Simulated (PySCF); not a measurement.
Gas-phase reaction: H3SiCCH + 2 CH3SiH2 → 2 CH3SiH + vinylsilane

Method: PySCF energies plus ideal-gas RRHO corrections (1 bar). † marks an energy on the PBE0/def2-TZVP geometry and frequencies. MP2 and CCSD(T) freeze the core. Open shells (unrestricted): CH3SiH2 (multiplicity 2); the rest are closed-shell singlets. B3LYP is the form with VWN-RPA correlation. CH3SiH2, CH3SiH: computed as isolated molecules; such fragments, hydroxides, amides, oligomers or adducts are transient or little studied in the gas. MP2 isn't extrapolated to the basis-set limit; its ΔH°(298 K) is 26.8 kJ in def2-SVP and 26.5 kJ in def2-TZVPP. CCSD(T) isn't extrapolated to the basis-set limit; its ΔH°(298 K) is -12.6 kJ in def2-SVP and -8.5 kJ in def2-TZVPP. The harmonic model lacks anharmonicity and excited electronic states, which grow with temperature; levels with a mode under 35 cm⁻¹ are left out. Internal rotation in CH3SiH2, CH3SiH, vinylsilane is treated as a harmonic vibration of one conformer, which makes the entropy rough.

| level | ΔE electronic, kJ | ΔH°(298 K), kJ | ΔS°(298 K), J/K | ΔG°(1200 K), kJ |
|---|---|---|---|---|
| B3LYP/def2-TZVP† | -14 | -3 | 5 | -4 |
| CCSD(T)/def2-SVP† | -24 | -13 | 5 | -13 |
| M06-2X/def2-TZVP† | -15 | -4 | 5 | -5 |
| MP2/def2-TZVPP† | 15 | 27 | 5 | 26 |
| ωB97X-V/def2-TZVP† | -19 | -8 | 5 | -9 |
ΔH° is lowest at CCSD(T)/def2-SVP† and highest at MP2/def2-TZVPP†. No reference value is set beside these.
